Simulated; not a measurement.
**Convergence study of shifted k-point meshes for YSF (P4mm, 6 atoms in the cell)**

```
CELL_PARAMETERS angstrom
      3.79185     0.00000     0.00000
      0.00000     3.79185     0.00000
      0.00000     0.00000     6.86080
ATOMIC_POSITIONS crystal
  Y  0.00000 0.50000 0.23452
  Y  0.50000 0.00000 0.77277
  S  0.00000 0.50000 0.64557
  S  0.50000 0.00000 0.35443
  F  0.00000 0.00000 0.00000
  F  0.50000 0.50000 0.00000
```

Method of the run: PBEsol, default PAW files made with PBE (plane waves).

Base settings: basis.ecutwfc = 420 eV; kpoints.mp_grid.grid = 7 7 4; hamiltonian.xc = pbesol; hamiltonian.pseudopotentials = {kind: paw} (the program's default PAW files); scf.occupations.method = fixed.

In this ladder: kpoints.mp_grid.shift = 0.5 0.5 0.5.

Shifted meshes do not hold Γ, so a gap read on them misses any band edge there.

Only quantities that move along the ladder and can be compared are tabulated.

The count of work is k-points × plane waves × bands × iterations; it is no time. 

The starting cell comes from a database of computed structures (which also holds hypothetical and non-ambient phases and stackings), without a prior relaxation at this level. Its lattice was rescaled by up to half a per cent. One atom was moved a little off its site on purpose. In the base run, with a pressure of about -4 GPa the cell is away from its equilibrium volume at this level. The program's pressure includes its estimate of the finite-basis (Pulay) stress.

```csv
kpoints.mp_grid.grid,free energy less the last step's (meV/atom),pressure (GPa),largest difference of a force vector from the last step's (eV/Å),gap on the mesh (eV),count of work / last
2 2 1,-111.18,-6.25,0.359,4.996,0.0030
3 3 2,-7.35,-4.57,0.024,3.161,0.0091
4 4 2,-1.51,-4.44,0.004,2.590,0.0091
4 4 3,-1.17,-4.43,0.003,2.413,0.018
5 5 3,-0.31,-4.41,0.001,2.134,0.036
6 6 3,-0.13,-4.40,0.000,1.921,0.036
6 6 4,-0.12,-4.40,0.000,1.864,0.036
7 7 4,-0.04,-4.40,0.000,1.721,0.061
8 8 4,-0.03,-4.40,0.000,1.623,0.061
8 8 5,-0.01,-4.40,0.000,1.598,0.091
9 9 5,0.00,-4.40,0.000,1.529,0.14
10 10 6,0.00,-4.40,0.000,1.466,0.14
11 11 6,0.00,-4.40,0.000,1.429,0.19
13 13 7,0.00,-4.40,0.000,1.369,0.34
14 14 8,0.00,-4.40,0.000,1.346,0.34
15 15 9,0.00,-4.40,0.000,1.328,0.55
17 17 10,0.00,-4.40,0.000,1.304,0.68
19 19 11,0.00,-4.40,0.000,1.287,1.0
```

Coarsest kpoints.mp_grid.grid that holds the free energy within 1 meV/atom of the last step, with all finer ones: 5 5 3, at 0.036 of the last step's count of work; the step before is off by 1.2 meV/atom.

Coarsest kpoints.mp_grid.grid that holds the pressure within 1 GPa of the last step, with all finer ones: 3 3 2, at 0.0091 of the last step's count of work; the step before is off by 1.8 GPa.

Keys are those of the program.
